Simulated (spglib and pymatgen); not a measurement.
# Nb₃Rh: one structure

```
Nb3Rh
1.0
    5.17146     0.00000     0.00000
    0.00000     5.17146     0.00000
    0.00000     0.00000     5.17146
Nb Rh
6 2
Cartesian
  1.29286   0.00000   2.58573
  3.87859   0.00000   2.58573
  2.58573   3.87859   0.00000
  2.58573   1.29286   0.00000
  0.00000   2.58573   3.87859
  0.00000   2.58573   1.29286
  0.00000   0.00000   0.00000
  2.58573   2.58573   2.58573
```

**Question.** Give the reciprocal lattice vectors (with 2π) and the volume of the Brillouin zone.

**Answer.** rows in 1/Å:
```
1.2150  0.0000  0.0000
0.0000  1.2150  0.0000
0.0000  0.0000  1.2150
```

Zone volume 1.793 Å⁻³.

**Question.** How many irreducible k-points remain of a Γ-centred 8×8×8 mesh, with time reversal?

**Answer.** 35 of 512.

**Question.** Which high-symmetry points and path would a band plot use?

**Answer.** One answer among several that fit: the path of Hinuma et al. (seekpath, lattice type cP2): Γ–X, X–M, M–Γ, Γ–R, R–X, R–M.

```csv
point,k1,k2,k3
Γ,0.0000,0.0000,0.0000
X,0.0000,0.5000,0.0000
M,0.5000,0.5000,0.0000
R,0.5000,0.5000,0.5000
```

Coordinates from mp-1545 of the Materials Project (computed, not measured). Worked out with spglib and pymatgen to 0.01 Å.
